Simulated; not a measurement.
Isomers of C5H5Cl, B3LYP-D3(BJ)/def2-TZVP minima from an xTB search, which can miss the lowest.
Isomer 1, SMILES C#C/C=C(/C)Cl (charge 0, multiplicity 1):
```xyz
11

C      2.971     0.642    -0.019
C      1.867     0.176    -0.120
C      0.590    -0.413    -0.242
C     -0.583     0.231    -0.225
C     -1.916    -0.422    -0.357
Cl    -0.641     1.960    -0.040
H      3.940     1.067     0.071
H      0.556    -1.492    -0.361
H     -2.452    -0.030    -1.224
H     -1.802    -1.500    -0.469
H     -2.531    -0.220     0.523
```
Isomer 2, SMILES C#C/C(Cl)=C\C (charge 0, multiplicity 1):
```xyz
11

C      2.383    -0.822    -0.040
C      1.502    -0.004    -0.082
C      0.479     0.971    -0.132
Cl     1.057     2.620    -0.343
C     -0.830     0.730    -0.034
C     -1.433    -0.622     0.146
H      3.162    -1.543    -0.004
H     -1.504     1.577    -0.090
H     -2.119    -0.847    -0.676
H     -0.675    -1.402     0.189
H     -2.022    -0.658     1.067
```

Correlated levels freeze the cores. MP2 and its Hartree–Fock in cc-pV(Q+d)Z are density fitted.

Run with an electronic-structure code (Gaussian orbitals). Values without a source in brackets are computed.

The energy of isomer 2 above isomer 1 is E(isomer 2) − E(isomer 1). Total energies (hartree):

```csv
level,isomer 2,isomer 1
HF/cc-pV(T+d)Z,-651.7489111,-651.7541051
MP2/cc-pV(T+d)Z,-652.7316864,-652.7373375
HF/cc-pV(Q+d)Z,-651.7643111,-651.7695870
MP2/cc-pV(Q+d)Z,-652.8154374,-652.8212851
CCSD(T)/cc-pV(T+d)Z,-652.8229368,-652.8279369
```

### Question
Work out the energy of isomer 2 above isomer 1 at the basis-set limit: extrapolate the MP2 correlation part as X⁻³, take Hartree–Fock from the larger set, and add the CCSD(T) − MP2 difference of cc-pV(T+d)Z.

### Answer

1. Differences (1 hartree = 627.509 kcal/mol): HF/cc-pV(T+d)Z 3.259; MP2/cc-pV(T+d)Z 3.546; HF/cc-pV(Q+d)Z 3.311; MP2/cc-pV(Q+d)Z 3.670; CCSD(T)/cc-pV(T+d)Z 3.138.
2. Correlation parts, MP2 less HF: 0.287 in cc-pV(T+d)Z (X = 3), 0.359 in cc-pV(Q+d)Z (X = 4).
3. Limit (4³·(0.359) − 3³·(0.287))/(4³ − 3³) = 0.411; with HF/cc-pV(Q+d)Z it gives 3.722.
4. CCSD(T) less MP2 in cc-pV(T+d)Z: -0.408.
Result: 3.31 kcal/mol, against 3.55 at MP2/cc-pV(T+d)Z. It is an estimate of this method's limit, not of the exact value.

The program is a first-principles code.
